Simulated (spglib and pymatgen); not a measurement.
Ho$_{2}$Mn$_{3}$Co$_{14}$: a form to analyse

An unreduced description of a crystal follows.

```yaml
crystal:
  lattice:
    - [0.00000, 0.00000, -8.17347]
    - [-12.45661, 7.19183, 8.17347]
    - [-4.15220, 7.19183, 0.00000]
  atoms:
    - { symbol: Co, position: [0.29195, 0.99071, 0.65574] }
    - { symbol: Co, position: [0.62873, 0.82749, 0.65574] }
    - { symbol: Co, position: [0.03560, 0.33094, 0.14540] }
    - { symbol: Co, position: [0.92129, 0.99760, 0.14540] }
    - { symbol: Co, position: [0.80229, 0.50105, 0.63506] }
    - { symbol: Co, position: [0.90017, 0.33600, 0.43054] }
    - { symbol: Co, position: [0.59984, 0.03567, 0.73087] }
    - { symbol: Co, position: [0.75462, 0.33094, 0.14540] }
    - { symbol: Co, position: [0.13907, 0.33783, 0.63506] }
    - { symbol: Co, position: [0.35704, 0.29287, 0.55993] }
    - { symbol: Co, position: [0.35704, 0.29287, 0.84507] }
    - { symbol: Co, position: [0.15459, 0.82749, 0.65574] }
    - { symbol: Co, position: [0.77157, 0.70740, 0.73087] }
    - { symbol: Co, position: [0.15459, 0.82749, 0.14540] }
    - { symbol: Co, position: [0.81781, 0.99071, 0.65574] }
    - { symbol: Co, position: [0.80229, 0.50105, 0.14540] }
    - { symbol: Co, position: [0.90017, 0.33600, 0.84507] }
    - { symbol: Co, position: [0.77157, 0.70740, 0.43054] }
    - { symbol: Co, position: [0.32815, 0.50105, 0.14540] }
    - { symbol: Co, position: [0.59984, 0.03567, 0.44573] }
    - { symbol: Co, position: [0.20227, 0.99760, 0.14540] }
    - { symbol: Co, position: [0.62873, 0.82749, 0.14540] }
    - { symbol: Co, position: [0.18531, 0.62114, 0.86026] }
    - { symbol: Co, position: [0.05671, 0.99254, 0.86026] }
    - { symbol: Co, position: [0.05671, 0.99254, 0.44573] }
    - { symbol: Co, position: [0.66493, 0.33783, 0.63506] }
    - { symbol: Co, position: [0.32815, 0.50105, 0.63506] }
    - { symbol: Co, position: [0.18531, 0.62114, 0.55993] }
    - { symbol: Ho, position: [0.56178, 0.99760, 0.14540] }
    - { symbol: Ho, position: [0.72844, 0.66427, 0.14540] }
    - { symbol: Ho, position: [0.22844, 0.66427, 0.14540] }
    - { symbol: Ho, position: [0.39511, 0.33094, 0.14540] }
    - { symbol: Mn, position: [0.97844, 0.66427, 0.64540] }
    - { symbol: Mn, position: [0.97844, 0.16427, 0.14540] }
    - { symbol: Mn, position: [0.47844, 0.66427, 0.64540] }
    - { symbol: Mn, position: [0.47844, 0.16427, 0.64540] }
    - { symbol: Mn, position: [0.97844, 0.16427, 0.64540] }
    - { symbol: Mn, position: [0.47844, 0.16427, 0.14540] }
```

### Question
What is the symmetry of this crystal? Give space group, standard cell and sites.

### Answer
Hexagonal, point group 6/mmm, Pearson symbol hP38; the primitive cell holds 38 atoms. Sites, in one of the equivalent choices of origin:

Space group P6₃/mmc (No. 194); a = b = 8.3044 Å, c = 8.1735 Å, α = β = 90.00°, γ = 120.00°

```json
[
 {"atom": "Ho", "site": "2b", "symmetry": "-6m2", "x": "0.0000", "y": "0.0000", "z": "0.2500"},
 {"atom": "Ho", "site": "2d", "symmetry": "-6m2", "x": "0.6667", "y": "0.3333", "z": "0.2500"},
 {"atom": "Mn", "site": "6g", "symmetry": ".2/m.", "x": "0.5000", "y": "0.5000", "z": "0.5000"},
 {"atom": "Co", "site": "4f", "symmetry": "3m.", "x": "0.3333", "y": "0.6667", "z": "0.1095"},
 {"atom": "Co", "site": "12j", "symmetry": "m..", "x": "0.0431", "y": "0.3714", "z": "0.2500"},
 {"atom": "Co", "site": "12k", "symmetry": ".m.", "x": "0.3264", "y": "0.1632", "z": "0.0129"}
]
```

Coordinates from mp-1201523 of the Materials Project (computed, not measured). (spglib and pymatgen; tolerance 0.01 Å.)
